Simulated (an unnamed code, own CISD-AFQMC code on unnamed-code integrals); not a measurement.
CH4Si, SMILES `C=[SiH2]` (lower singlet) (charge 0, multiplicity 1). This singlet lies 1.67 eV below the relaxed triplet at the level composite: frozen-core CCSD(T) with HF/cc-pVQZ and the correlation energy extrapolated as X^-3 from cc-pVTZ and cc-pVQZ, plus CCSDT(Q) minus CCSD(T) in cc-pVDZ // B3LYP-D3(BJ)/def2-TZVP (unnamed code).

Cartesian coordinates (Å):
```xyz
6

C     -0.9215     0.0327     0.0343
Si     0.7772    -0.0276    -0.0289
H     -1.4513     0.7023     0.6993
H     -1.5452    -0.5960    -0.5879
H      1.6340     0.8241     0.8138
H      1.5067    -0.9355    -0.9306
```
Charge 0, spin multiplicity 1.

Frozen-core correlation energies in cc-pVDZ at a geometry from B3LYP-D3(BJ)/def2-TZVP, on an HF energy of -329.05830 Ha (<S^2> = 0.00, restricted and unstable towards unrestricted orbitals). Wave-function levels are from the unnamed code, the walk from an own CISD-AFQMC code on the unnamed code integrals (time step 0.005/Ha, trial state from CCSD amplitudes, largest double 0.15).

```json
[
 {"level": "MP2", "correlation energy (mHa)": "-243.4"},
 {"level": "CCSD", "correlation energy (mHa)": "-277.5"},
 {"level": "CCSD(T)", "correlation energy (mHa)": "-287.3"},
 {"level": "CCSDT(Q)", "correlation energy (mHa)": "-289.0"}
]
```

What correlation energy does phaseless AFQMC give, and where does it lie among these levels?

-289.2 ± 0.3 mHa (one standard error). AFQMC minus each level: MP2 -45.8 mHa, CCSD -11.7 mHa, CCSD(T) -1.9 mHa, CCSDT(Q) -0.2 mHa.
